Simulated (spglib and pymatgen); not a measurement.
```cif
data_B4Cr4Ni8O20
_chemical_formula_sum 'Cr4 Ni8 B4 O20'
_space_group_name_H-M_alt 'Pbam'
_space_group_IT_number 55
_space_group_name_Hall '-P 2 2ab'
_cell_length_a 9.31168
_cell_length_b 12.24053
_cell_length_c 3.03187
_cell_angle_alpha 90.000
_cell_angle_beta 90.000
_cell_angle_gamma 90.000
loop_
_space_group_symop_operation_xyz
  'x, y, z'
  '-x, -y, -z'
  '-x, -y, z'
  'x, y, -z'
  'x+1/2, -y+1/2, -z'
  '-x+1/2, y+1/2, z'
  '-x+1/2, y+1/2, -z'
  'x+1/2, -y+1/2, z'
loop_
_atom_site_label
_atom_site_type_symbol
_atom_site_symmetry_multiplicity
_atom_site_Wyckoff_symbol
_atom_site_fract_x
_atom_site_fract_y
_atom_site_fract_z
_atom_site_occupancy
Cr1 Cr 4 g 0.24100 0.38680 0.00000 1
Ni1 Ni 2 d 0.00000 0.50000 0.50000 1
Ni2 Ni 4 h 0.00080 0.21800 0.50000 1
Ni3 Ni 2 a 0.00000 0.00000 0.00000 1
B1 B 4 g 0.27270 0.13980 0.00000 1
O1 O 4 h 0.10840 0.35690 0.50000 1
O2 O 4 g 0.12470 0.14130 0.00000 1
O3 O 4 h 0.38240 0.42300 0.50000 1
O4 O 4 g 0.34770 0.23800 0.00000 1
O5 O 4 g 0.34880 0.04150 0.00000 1
```

Question: Compute the powder pattern for Ag Kα radiation (λ = 0.560885 Å).

Answer: Simulated powder pattern, Ag Kα, λ = 0.560885 Å (kinematic, ideal powder, no thermal factors, no anomalous dispersion; the 30 strongest lines at most, above 1 %, up to 2θ = 30°):

```csv
2θ (°),I/Imax (%),hkl
6.29,42,(120)
6.91,32,(200)
8.61,14,(130)
11.47,20,(111)
11.85,14,(021)
12.59,100,(240)
12.67,81,(201)
13.68,39,(131)
13.73,19,(221)
13.84,21,(400)
14.87,12,(250)
14.96,14,(041)
15.09,27,(311)
15.77,29,(321)
16.78,7.3,(350)
16.84,51,(331)
17.26,7.3,(260)
17.41,8.0,(440)
18.26,16,(421)
20.44,28,(441)
21.04,9.6,(521)
21.12,6.8,(080)
21.32,29,(002)
21.62,45,(171)
21.86,29,(531)
23.38,22,(640)
23.78,13,(371)
24.84,25,(242)
25.51,8.0,(402)
27.88,8.1,(800)
```

Structure: Materials Project mp-1213761, relaxed with DFT. Worked out with spglib and pymatgen to 0.01 Å.
